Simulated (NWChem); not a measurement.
System: C2H4F2OSi; SMILES [SiH](F)(F)OC=C

```xyz
10

C      0.5356    -2.4268     0.0849
C     -0.6126    -1.8271    -0.2282
O     -0.8019    -0.4886    -0.3673
Si     0.0033     0.7497     0.3552
F     -0.6461     2.0904    -0.2296
F      1.5558     0.7399    -0.0636
H      1.4643    -1.8709     0.2374
H      0.5650    -3.5139     0.1675
H     -1.5328    -2.3876    -0.4209
H     -0.0976     0.7202     1.8218
```
Atoms are numbered in this order, from 1.

Results from NWChem. Pople sets run with spherical d functions. STO-3G and 3-21G are far too small for this property and stand as cheap habits. All runs use the structure optimised with PBE0/def2-SVP. GIAO values for the isolated, static molecule; σ is the absolute isotropic shielding, δ = σ(reference) − σ with the isolated reference molecule computed at the same levels (13C: tetramethylsilane, 19F: trichlorofluoromethane, 1H: tetramethylsilane, 17O: water).

| level | δ C1 (ppm) | δ C2 (ppm) | δ O3 (ppm) | δ F6 (ppm) | δ H7 (ppm) | δ H8 (ppm) | δ H10 (ppm) |
|---|---|---|---|---|---|---|---|
| Hartree-Fock/STO-3G | 98.4 | 134.0 | -35.9 | -164.8 | 4.27 | 4.74 | 2.56 |
| B3LYP/6-311G** | 99.0 | 151.3 | 148.7 | -139.2 | 4.69 | 4.34 | 4.61 |
| LDA (Slater exchange, VWN5)/pcSseg-1 | [?] | [?] | [?] | -138.9 | 4.89 | [?] | [?] |
| Hartree-Fock/6-31G* | 95.9 | 141.8 | 75.8 | -84.3 | 4.86 | 4.35 | 4.78 |

Problem. Complete the blanks.

Solution. 
- LDA (Slater exchange, VWN5)/pcSseg-1, δ C1 (ppm): 104.5
- LDA (Slater exchange, VWN5)/pcSseg-1, δ C2 (ppm): 156.7
- LDA (Slater exchange, VWN5)/pcSseg-1, δ O3 (ppm): 176.3
- LDA (Slater exchange, VWN5)/pcSseg-1, δ H8 (ppm): 4.57
- LDA (Slater exchange, VWN5)/pcSseg-1, δ H10 (ppm): 4.99
